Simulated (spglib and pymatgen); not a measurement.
The cell below is in an arbitrary setting: basis, origin, orientation and order of atoms are not standard.

```
Ba2V2FeHO9
1.0
    4.38865     0.00000     8.58389
   -8.02086     0.00000     0.00000
   -3.63221    -6.26774     8.58389
Ba Fe H O V
4 2 2 18 4
Direct
  0.57660   0.25291   0.78605
  0.41180   0.67301   0.78605
  0.42040   0.15201   0.28605
  0.25560   0.57211   0.28605
  0.41610   0.41251   0.53605
  0.91610   0.91251   0.03605
  0.64670   0.90851   0.28605
  0.18550   0.91651   0.78605
  0.71750   0.16421   0.28605
  0.71550   0.52121   0.28605
  0.11470   0.66081   0.78605
  0.23480   0.05581   0.78605
  0.12050   0.11411   0.04915
  0.70860   0.97331   0.78605
  0.65290   0.14811   0.00605
  0.12360   0.85171   0.28605
  0.59740   0.76921   0.28605
  0.11670   0.30381   0.78605
  0.09290   0.58811   0.56605
  0.72080   0.63821   0.78605
  0.17930   0.67691   0.06605
  0.18550   0.18471   0.54915
  0.71170   0.71091   0.02295
  0.64670   0.64031   0.52295
  0.73930   0.23691   0.50605
  0.11140   0.18681   0.28605
  0.83290   0.87501   0.78605
  0.83910   0.40041   0.28605
  0.99930   0.95001   0.28605
  0.99310   0.42461   0.78605
```

**Question.** Determine the space group and list the independent atoms.

**Answer.** Monoclinic, point group 2/m, Pearson symbol mP30; the primitive cell holds 30 atoms. Sites, in one of the equivalent choices of origin:

Space group P2₁/m (No. 11); a = 8.0209 Å, b = 6.2677 Å, c = 9.3207 Å, α = 90.00°, β = 112.94°, γ = 90.00°

| atom | site | symmetry | x | y | z |
|---|---|---|---|---|---|
| Ba | 2e | m | 0.3201 | 0.2500 | 0.4105 |
| Ba | 2e | m | 0.7352 | 0.2500 | 0.2457 |
| V | 2e | m | 0.0457 | 0.7500 | 0.3332 |
| V | 2e | m | 0.4351 | 0.7500 | 0.1730 |
| Fe | 2a | -1 | 0.0000 | 0.0000 | 0.0000 |
| H | 2e | m | 0.2654 | 0.2500 | 0.0194 |
| O | 4f | 1 | 0.0028 | 0.5131 | 0.2175 |
| O | 4f | 1 | 0.5012 | 0.0300 | 0.7068 |
| O | 2e | m | 0.1907 | 0.7500 | 0.0494 |
| O | 2e | m | 0.2683 | 0.7500 | 0.4575 |
| O | 2e | m | 0.1754 | 0.2500 | 0.0687 |
| O | 2e | m | 0.0790 | 0.2500 | 0.5547 |
| O | 2e | m | 0.5497 | 0.7500 | 0.0514 |

The structure is the DFT-relaxed one (GGA, GGA+U or r2SCAN) of Materials Project entry mp-1192499. By spglib and pymatgen, symprec 0.01 Å.
